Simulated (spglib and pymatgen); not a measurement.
# Tb4Ga12Pd in Im-3m

```cif
data_Ga24Pd2Tb8
_chemical_formula_sum 'Tb8 Ga24 Pd2'
_space_group_name_H-M_alt 'Im-3m'
_space_group_IT_number 229
_space_group_name_Hall '-I 4 2 3'
_cell_length_a 8.57935
_cell_length_b 8.57935
_cell_length_c 8.57935
_cell_angle_alpha 90.000
_cell_angle_beta 90.000
_cell_angle_gamma 90.000
loop_
_atom_site_label
_atom_site_type_symbol
_atom_site_symmetry_multiplicity
_atom_site_Wyckoff_symbol
_atom_site_fract_x
_atom_site_fract_y
_atom_site_fract_z
_atom_site_occupancy
Tb1 Tb 8 c 0.25000 0.25000 0.25000 1
Ga1 Ga 12 e 0.00000 0.00000 0.29729 1
Ga2 Ga 12 d 0.00000 0.25000 0.50000 1
Pd1 Pd 2 a 0.00000 0.00000 0.00000 1
```

How many optical modes are there at Γ, of which symmetry, and which show in IR and Raman spectra?

Point group m-3m, 17 atoms in the primitive cell, 51 modes. Γ = A1g + A2g + 2Eg + 2T1g + 2T2g + A2u + Eu + 7T1u + 3T2u. Acoustic: T1u. IR active: 6T1u. Raman active: A1g + 2Eg + 2T2g. Silent: A2g + 2T1g + A2u + Eu + 3T2u. (Labels as in phonopy's character tables, standard setting.)

The structure is the DFT-relaxed one (GGA, GGA+U or r2SCAN) of Materials Project entry mp-571331. Worked out with spglib and pymatgen to 0.01 Å.
